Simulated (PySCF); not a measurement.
BHN, SMILES N=[B] (connectivity only; charge and spin as stated), charge +1, multiplicity 1. Geometry: r2SCAN-D4/def2-TZVPD. The spin state was assumed, not searched. The isomer is the one that the SMILES or the coordinates give; other isomers of the formula were not compared.

TDA-ωB97X/def2-TZVPD in PySCF puts the lowest singlet excitations at 1.27, 1.27, 7.47, 7.54, 7.54, 8.36 eV and the lowest triplet (TDA) at 0.89 eV.

Problem. What are the lowest singlet roots from PySCF with EOM-CCSD/aug-cc-pVDZ? (An estimate is asked for; the answer gives what the named calculation found.)

Solution. 0.40, 0.40, 7.63, 7.88, 8.01, 8.01 eV; triplets -0.07, -0.07, 5.85 eV. S1 differs by -0.87 eV (second minus first; roots are paired by order, and the bases may differ).
